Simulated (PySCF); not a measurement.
AlF, SMILES [F][Al] (connectivity only; charge and spin as stated), neutral, multiplicity 1. The structure is a stationary point at PBE0-D3(BJ)/def2-TZVPD.

TDA-PBE/def2-TZVPD (PySCF) puts the lowest singlet excitations at 5.58, 5.58, 6.54, 6.91, 7.38, 7.44 eV and the lowest triplet (TDA) at 3.13 eV.

What are the lowest singlet roots from EOM-CCSD/aug-cc-pVDZ (PySCF)? (Estimate from the structure and the level; the computed values follow.)

5.50, 5.50, 6.79, 7.26, 7.95, 7.95 eV; triplets 3.26, 3.26, 5.59 eV. S1 differs by -0.08 eV (second minus first; roots are paired by order, and the bases may differ).
